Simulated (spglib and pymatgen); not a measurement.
Space group C2/m (No. 12); a = 9.812 Å, b = 5.668 Å, c = 5.701 Å, α = 90.00°, β = 125.50°, γ = 90.00°

```
atom  site  symmetry       x       y       z
----  ----  --------  ------  ------  ------
Sr      4i         m  0.2502  0.0000  0.7467
Fe      2a       2/m  0.0000  0.0000  0.0000
Sb      2d       2/m  0.0000  0.5000  0.5000
O       4i         m  0.2516  0.0000  0.1985
O       8j         1  0.0283  0.2515  0.2810
```

Do the factor-group analysis of the Γ-point phonons.

Point group 2/m, 10 atoms in the primitive cell, 30 modes. Γ = 7Ag + 5Bg + 7Au + 11Bu. Acoustic: Au + 2Bu. IR active: 6Au + 9Bu. Raman active: 7Ag + 5Bg. Silent: none. (Labels as in phonopy's character tables, standard setting.)

The structure is the DFT-relaxed one (GGA, GGA+U or r2SCAN) of Materials Project entry mp-1218824. (spglib and pymatgen; tolerance 0.01 Å.)
